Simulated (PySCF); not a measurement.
Gas-phase reaction: GaBr3 ⇌ GaBr + Br2

Energies from PySCF, thermal terms from the rigid-rotor harmonic-oscillator model, ideal gas at 1 bar. † marks an energy on the PBE0/def2-TZVP geometry and frequencies. MP2 freezes the core. All species are closed-shell singlets. B3LYP is the form with VWN-RPA correlation. Br, Ga: all electrons, no relativistic terms. MP2 isn't extrapolated to the basis-set limit.

| level | ΔH°(298 K), kJ |
|---|---|
| B3LYP/def2-TZVP† | 281 |
| BLYP/def2-TZVP† | 252 |
| HF/def2-TZVP† | 338 |
| M06-2X/def2-TZVP† | … |
| MP2/def2-SVP† | 380 |
| MP2/def2-TZVPP† | … |
| ωB97X-V/def2-TZVP† | … |

Q: Complete the blanks.

A: 
- M06-2X/def2-TZVP†, ΔH°(298 K), kJ: 341
- MP2/def2-TZVPP†, ΔH°(298 K), kJ: 370
- ωB97X-V/def2-TZVP†, ΔH°(298 K), kJ: 334
